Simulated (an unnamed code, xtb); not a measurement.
The molecule CuGe, multiplicity 2 (lowest of 2S+1 = 2, 4 at PBE0/def2-TZVPP; our sources give no spin for the ground state, which may be another). No spin–orbit coupling. Cu is treated without relativity. Ge is treated without relativity.

Seven points along R, fitted to fifth degree in 1/R; most abundant isotopes. In def2 and cc sets the state is the lowest found near the PBE0 minimum, followed along R.

The values were computed with the unnamed code; xtb for the GFN methods. Values without a source in brackets are computed. The GFN methods have no spin term and hold the electronic entropy of 300 K.

**Question.** What bond length and harmonic frequency does GFN2-xTB give?

**Answer.** r_e = 2.337 Å, ω_e = 209 cm⁻¹.

**Question.** What bond length and harmonic frequency does r2SCAN/def2-TZVPP give?

**Answer.** r_e = 2.260 Å, ω_e = 267 cm⁻¹.

**Question.** What bond length and harmonic frequency does CAM-B3LYP/def2-TZVPP give?

**Answer.** r_e = 2.307 Å, ω_e = 245 cm⁻¹.
